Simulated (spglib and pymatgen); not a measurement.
```
CaCu(GeO3)2
1.0
    5.19540    -4.59762     0.00000
    5.19540     4.59762     0.00000
   -1.60931     0.00000     5.20603
Ca Cu Ge O
2 2 4 12
Direct
  0.30080   0.69920   0.75000
  0.69920   0.30080   0.25000
  0.90239   0.09761   0.75000
  0.09761   0.90239   0.25000
  0.38054   0.18422   0.71175
  0.61946   0.81578   0.28825
  0.81578   0.61946   0.78825
  0.18422   0.38054   0.21175
  0.32820   0.38714   0.97507
  0.67180   0.61286   0.02493
  0.61286   0.67180   0.52493
  0.38714   0.32820   0.47507
  0.09894   0.61962   0.33860
  0.90106   0.38038   0.66140
  0.38038   0.90106   0.16140
  0.61962   0.09894   0.83860
  0.19850   0.01196   0.61893
  0.80150   0.98804   0.38107
  0.98804   0.80150   0.88107
  0.01196   0.19850   0.11893
```

Task: Give the reciprocal lattice vectors (with 2π) and the volume of the Brillouin zone.

Result: rows in 1/Å:
```
 0.6047  -0.6833   0.1869
 0.6047   0.6833   0.1869
 0.0000   0.0000   1.2069
```

Zone volume 0.9974 Å⁻³.

Task: How many irreducible k-points remain of a Γ-centred 5×5×7 mesh, with time reversal?

Result: 54 of 175.

Structure: Materials Project mp-6297, relaxed with DFT. (spglib and pymatgen; tolerance 0.01 Å.)
